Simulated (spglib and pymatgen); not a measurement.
# Rb2CeAgCl6: one structure

Rb2CeAgCl6: cubic, a = 10.9747 Å, b = 10.9747 Å, c = 10.9747 Å, α = 90.00°, β = 90.00°, γ = 90.00°.

Task: Give the spacings of the planes (322) and (0 -1 1) and the angle between them.

Result: d(322) = 2.662 Å, d(0 -1 1) = 7.760 Å, angle between normals 90.0°; both lie in the zone [4 -3 -3].

Task: Give the spacings of the planes (0 -2 3) and (1 0 -1) and the angle between them.

Result: d(0 -2 3) = 3.044 Å, d(1 0 -1) = 7.760 Å, angle between normals 126.0°; both lie in the zone [232].

Task: Compute d for (-1 0 2) and (1 -1 0) and their interplanar angle.

Result: d(-1 0 2) = 4.908 Å, d(1 -1 0) = 7.760 Å, angle between normals 108.4°; both lie in the zone [221].

Structure: Materials Project mp-1110809, relaxed with DFT. By spglib and pymatgen, symprec 0.01 Å.
